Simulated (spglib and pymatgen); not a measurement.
Film: MnO2, Pnnm (No. 58), a = 4.3306 Å, b = 4.4623 Å, c = 2.8625 Å, α = β = γ = 90.00°.

Substrate: InP, F-43m (No. 216), a = b = c = 5.9039 Å, α = β = γ = 90.00°; face (111).

**Question.** How well do low-index faces of MnO2 match InP (111)? Give a small common cell within about 3 % in length and 1 % in angle.

**Answer.** One answer among several that fit: lattice matching after Zur and McGill, cells up to 250 Å², about 3 % in length and 1 % in angle, strain as put on the film; geometry alone, chemistry at the interface ignored.

```tsv
film face	film meshes	substrate meshes	area (Å²)	side 1 (Å)	side 2 (Å)	angle (°)	strain 1 (%)	strain 2 (%)
(100)	15	12	181.1	8.35	21.69	90.0	-2.8	-2.8
(010)	11	9	135.8	7.23	19.13	79.1	+0.7	-1.0
(001)	none	–	–	–	–	–	–	–
(110)	10	12	181.1	12.52	14.46	90.0	+0.7	+1.0
```

InP: The structure is the DFT-relaxed one (GGA, GGA+U or r2SCAN) of Materials Project entry mp-20351.

Coordinates from mp-33009 of the Materials Project (computed, not measured). Worked out with spglib and pymatgen to 0.01 Å.
